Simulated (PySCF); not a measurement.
Gas-phase reaction: SiF₃ + 3 SiCl₃ ⇌ 3 SiCl₃F + Si

Method: PySCF energies plus ideal-gas RRHO corrections (1 bar). † marks an energy on the PBE0/def2-TZVP geometry and frequencies; other levels use their own. MP2 freezes the core. 6-31G* has spherical d functions here. Open shells (unrestricted): SiF₃ (multiplicity 2), SiCl₃ (multiplicity 2), Si (multiplicity 3); the rest are closed-shell singlets. Spin-orbit splitting is ignored; it lowers the true energy and changes the entropy of Si. MP2 isn't extrapolated to the basis-set limit.

HF/6-31G* gives ΔH°(298 K) = -247 kJ.

**Question.** What do HF/def2-TZVP†, MP2/def2-TZVPP†, r2SCAN/def2-TZVP† give?

**Answer.** HF/def2-TZVP†: -218 kJ; MP2/def2-TZVPP†: -273 kJ; r2SCAN/def2-TZVP†: -193 kJ. For scale, ΔH°(298 K) is -247 kJ at this level, -282 kJ at ωB97M-V/def2-TZVP†, and runs from -305 to -155 kJ over the 20 levels computed († marks an energy on the PBE0/def2-TZVP geometry).
